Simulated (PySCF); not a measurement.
Gas-phase reaction: Ge₂O₂ + 2 H₂ ⇌ 2 GeH₂ + O₂

Computed with PySCF and rigid-rotor harmonic-oscillator thermochemistry at 1 bar. † marks an energy on the PBE0/def2-TZVP geometry and frequencies; other levels use their own. CCSD(T) freezes the core. 6-31G* has spherical d functions here. Open shells (unrestricted): O₂ (multiplicity 3); the rest are closed-shell singlets. B3LYP is the form with VWN-RPA correlation. Ge: all electrons, no relativistic terms. Ge₂O₂, GeH₂: computed as isolated molecules; such fragments, hydroxides, amides, oligomers or adducts are transient or little studied in the gas. CCSD(T) isn't extrapolated to the basis-set limit; its ΔH°(298 K) is 680.1 kJ in def2-SVP and 760.4 kJ in def2-TZVPP. The harmonic model lacks anharmonicity and excited electronic states, which grow with temperature; levels with a mode under 35 cm⁻¹ are left out.

| level | ΔE electronic, kJ | ΔH°(298 K), kJ | ΔS°(298 K), J/K | ΔG°(2500 K), kJ |
|---|---|---|---|---|
| B3LYP/6-31G* | 694 | 687 | 85 | 521 |
| B3LYP/def2-TZVP† | 725 | 719 | 87 | 549 |
| CCSD(T)/def2-SVP† | 686 | 680 | 87 | 509 |
| LDA/def2-TZVP† | 789 | 783 | 87 | 613 |
| ωB97M-V/def2-TZVP† | 758 | 752 | 87 | 581 |
ΔH° is lowest at CCSD(T)/def2-SVP† and highest at LDA/def2-TZVP†. No reference value is set beside these.
